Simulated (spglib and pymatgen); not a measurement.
This cell was written in a non-standard basis with a shifted origin.

```xyz
8
Lattice="-0.9360 -0.9771 3.4812 -6.3275 8.6608 2.7333 1.9203 -10.7982 1.4926" Properties=species:S:1:pos:R:3 pbc="T T T"
Cd    -1.4951    -7.8006     5.5060
Cd    -0.5183    -1.2004     1.6105
Cl    -2.4544    -0.3067     3.3444
Cl     0.4427    -4.5047     0.9414
H     -2.9600    -4.3319     4.0822
H     -4.3882     0.5786     5.0765
O     -3.2309    -3.4007     4.2708
O     -4.6590     1.5099     5.2651
```

Question: Determine the space group and list the independent atoms.

Answer: Hexagonal, point group 6mm, Pearson symbol hP8; the primitive cell holds 8 atoms. Sites, in one of the equivalent choices of origin:

Space group P6₃mc (No. 186); a = 3.7349 Å, b = 3.7349 Å, c = 10.4195 Å, α = 90.00°, β = 90.00°, γ = 120.00°

```json
[
 {"atom": "Cd", "site": "2b", "symmetry": "3m.", "x": "0.6667", "y": "0.3333", "z": "0.4922"},
 {"atom": "H", "site": "2a", "symmetry": "3m.", "x": "0.0000", "y": "0.0000", "z": "0.3184"},
 {"atom": "Cl", "site": "2b", "symmetry": "3m.", "x": "0.6667", "y": "0.3333", "z": "0.1557"},
 {"atom": "O", "site": "2a", "symmetry": "3m.", "x": "0.0000", "y": "0.0000", "z": "0.4132"}
]
```

Structure: Materials Project mp-644222, relaxed with DFT. By spglib and pymatgen, symprec 0.01 Å.
